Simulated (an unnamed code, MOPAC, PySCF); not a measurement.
Reaction (SMILES): C(C=[CH])=C → C=[C]C=C

Property: isomerisation energy (enthalpy at 298 K), in kcal/mol. Conventions: dispersion terms only where a functional's name holds one; non-relativistic; six Cartesian d functions in 6-31G* and its kin unless marked 5d; UHF or UKS for open shells; no spin-orbit coupling. Ab initio and DFT rows: single points at B3LYP-D3(BJ) geometries (unnamed code), with unscaled harmonic terms from B3LYP/6-31G* at its own minima. Semi-empirical rows: MOPAC heats of formation at their own minima for 298 K.

```tsv
level	program	isomerisation energy (enthalpy at 298 K) (kcal/mol)
PM6	MOPAC	-13.4
SVWN5/6-31G*	unnamed code	-17.1
PBE/STO-3G	unnamed code	-14.6
PBE/6-31G*	unnamed code	-15.3
PBE/def2-SVP	unnamed code	-14.9
BLYP/6-31G*	unnamed code	-15.4
BP86/6-31G* (5d)	PySCF	-15.4
B3LYP/6-31G	unnamed code	-14.7
B3LYP/6-31G*	unnamed code	-14.6
B3LYP/6-31G**	unnamed code	-14.4
PBE/def2-TZVPD	unnamed code	-15.1
wB97X-V/def2-TZVPD	unnamed code	-13.6
```

No value to compare with is used here. The 10 habitual levels span -17.1 (SVWN5/6-31G*) to -13.4 kcal/mol (PM6); wB97X-V/def2-TZVPD gives -13.6.

The levels are drawn from those run, B3LYP/6-31G* more often than the rest, none by its result; runs whose electronic state is in doubt are left out.
